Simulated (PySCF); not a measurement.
Gas-phase reaction: Na₂ + 2 H₂O ⇌ 2 NaOH + 2 H

Energies from PySCF, thermal terms from the rigid-rotor harmonic-oscillator model, ideal gas at 1 bar. 'Table' is the NASA 1993 thermochemical table (part measured, part estimated). After a fit of one offset per element over all species, the range-separated, M06-2X, PBE0/def2-QZVP and CCSD(T)/def2-TZVPP enthalpies, where run, lie to one side of the table for Na₂ (-22 kJ/mol), NaOH (+16 kJ/mol): a fault of the table's entry, another state or a shared error of the levels is possible; this was not checked at source. S°(298 K) at PBE0/def2-TZVP differs from the NASA 1993 table for NaOH (+8 J/mol/K); whether the harmonic model or the table's entry is off was not settled. † marks an energy on the PBE0/def2-TZVP geometry and frequencies; other levels use their own. MP2 and CCSD(T) freeze the core. Open shells (unrestricted): H (multiplicity 2); the rest are closed-shell singlets. B3LYP is the form with VWN-RPA correlation. For Na the outer core is correlated in a valence basis, which is rough. MP2 isn't extrapolated to the basis-set limit; its ΔH°(298 K) is 380.4 kJ in def2-SVP and 381.7 kJ in def2-TZVPP. CCSD(T) isn't extrapolated to the basis-set limit; its ΔH°(298 K) is 428.1 kJ in def2-SVP and 429.4 kJ in def2-TZVPP. The harmonic model lacks anharmonicity and excited electronic states, which grow with temperature; levels with a mode under 35 cm⁻¹ are left out. The table's entry may be an old estimate for Na₂, NaOH (not checked at source). Warning, point group unlike the PBE0 one: NaOH (PBE/def2-SVP).

ΔH° and ΔS° at 298 K: table 382 kJ, 78 J/K; B3LYP/def2-TZVP† 423 kJ, 95 J/K; CCSD(T)/def2-TZVPP† 429 kJ, 95 J/K; MP2/def2-SVP† 380 kJ, 95 J/K; PBE/def2-SVP 409 kJ, 99 J/K.

Task: With the heat capacities included, give log10 K at 800, 1000, 1400, 1600, 2000 K for each.

Result: 
```csv
T (K),table,B3LYP/def2-TZVP†,CCSD(T)/def2-TZVPP†,MP2/def2-SVP†,PBE/def2-SVP
800,-20.2,-21.9,-22.4,-19.2,-21.0
1000,-14.9,-16.1,-16.5,-13.9,-15.4
1400,-8.8,-9.4,-9.6,-7.8,-9.0
1600,-6.8,-7.2,-7.4,-5.8,-6.9
2000,-4.1,-4.1,-4.3,-3.0,-4.0
```
Ten kJ in ΔG° is worth 0.65 decades in K at 800 K and 0.26 at 2000 K. Holding ΔH° and ΔS° at their 298 K values would give -5.9 (table), -6.1 (B3LYP/def2-TZVP†), -6.3 (CCSD(T)/def2-TZVPP†) at 2000 K.
